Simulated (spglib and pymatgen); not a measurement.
Space group P2₁2₁2₁ (No. 19); a = 4.3651 Å, b = 6.7203 Å, c = 13.8448 Å, α = 90.00°, β = 90.00°, γ = 90.00°

```
atom  site  symmetry       x       y       z
----  ----  --------  ------  ------  ------
Yb      4a         1  0.2532  0.3000  0.1240
Ag      4a         1  0.0022  0.7968  0.1277
Se      4a         1  0.7596  0.0961  0.2248
Se      4a         1  0.2615  0.0127  0.4774
```

The cell is strained by -3 % along [010]; perpendicular directions and fractional coordinates are kept.

**Question.** Which space group has the crystal after this change?

**Answer.** Orthorhombic, point group 222 (order 4, from 4), Pearson symbol oP16. Sites in one of the equivalent settings:

Space group P2₁2₁2₁ (No. 19); a = 4.365 Å, b = 6.519 Å, c = 13.845 Å, α = 90.00°, β = 90.00°, γ = 90.00°

| atom | site | symmetry | x | y | z |
|---|---|---|---|---|---|
| Yb | 4a | 1 | 0.2532 | 0.3000 | 0.1240 |
| Ag | 4a | 1 | 0.0022 | 0.7968 | 0.1277 |
| Se | 4a | 1 | 0.7596 | 0.0961 | 0.2248 |
| Se | 4a | 1 | 0.2615 | 0.0127 | 0.4774 |

Coordinates from mp-1106005 of the Materials Project (computed, not measured). By spglib and pymatgen, symprec 0.01 Å.
